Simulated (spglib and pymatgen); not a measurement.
# DyCuSeO structure problem

```yaml
crystal:
  lattice:
    - [3.88801, 0.00000, 0.00000]
    - [0.00000, 3.88801, 0.00000]
    - [0.00000, 0.00000, 8.77261]
  atoms:
    - { symbol: Dy, position: [0.00000, 0.50000, 0.87154] }
    - { symbol: Dy, position: [0.50000, 0.00000, 0.12846] }
    - { symbol: Cu, position: [0.00000, 0.00000, 0.50000] }
    - { symbol: Cu, position: [0.50000, 0.50000, 0.50000] }
    - { symbol: Se, position: [0.50000, 0.00000, 0.68315] }
    - { symbol: Se, position: [0.00000, 0.50000, 0.31685] }
    - { symbol: O, position: [0.50000, 0.50000, 0.00000] }
    - { symbol: O, position: [0.00000, 0.00000, 0.00000] }
```

Question: Give the reciprocal lattice vectors (with 2π) and the volume of the Brillouin zone.

Answer: rows in 1/Å:
```
1.6160  0.0000  0.0000
0.0000  1.6160  0.0000
0.0000  0.0000  0.7162
```

Zone volume 1.870 Å⁻³.

Question: Reduce the Γ-centred 10×10×4 Monkhorst–Pack mesh by symmetry and time reversal: how many points are left?

Answer: 63 of 400.

The structure is the DFT-relaxed one (GGA, GGA+U or r2SCAN) of Materials Project entry mp-9304. By spglib and pymatgen, symprec 0.01 Å.
